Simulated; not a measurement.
Space group Fm-3m (No. 225); a = b = c = 5.6908 Å, α = β = γ = 90.00°

```csv
atom,site,symmetry,x,y,z
Ge,4a,m-3m,0.0000,0.0000,0.0000
Co,4b,m-3m,0.5000,0.5000,0.5000
Co,8c,-43m,0.2500,0.2500,0.2500
```

Question: Expand the sites to the full conventional cell.

Answer: 16 atoms, in fractional coordinates:

```csv
atom,x,y,z
Ge,0.0000,0.0000,0.0000
Ge,0.0000,0.5000,0.5000
Ge,0.5000,0.0000,0.5000
Ge,0.5000,0.5000,0.0000
Co,0.0000,0.0000,0.5000
Co,0.0000,0.5000,0.0000
Co,0.5000,0.0000,0.0000
Co,0.5000,0.5000,0.5000
Co,0.2500,0.2500,0.2500
Co,0.2500,0.2500,0.7500
Co,0.2500,0.7500,0.2500
Co,0.2500,0.7500,0.7500
Co,0.7500,0.2500,0.2500
Co,0.7500,0.2500,0.7500
Co,0.7500,0.7500,0.2500
Co,0.7500,0.7500,0.7500
```

Relaxed structure: PBE, magnetic, in a state not proven the lowest, no dispersion term. The cell is a decorated prototype, which may or may not be a known phase. Worked out with spglib and pymatgen to 0.01 Å.
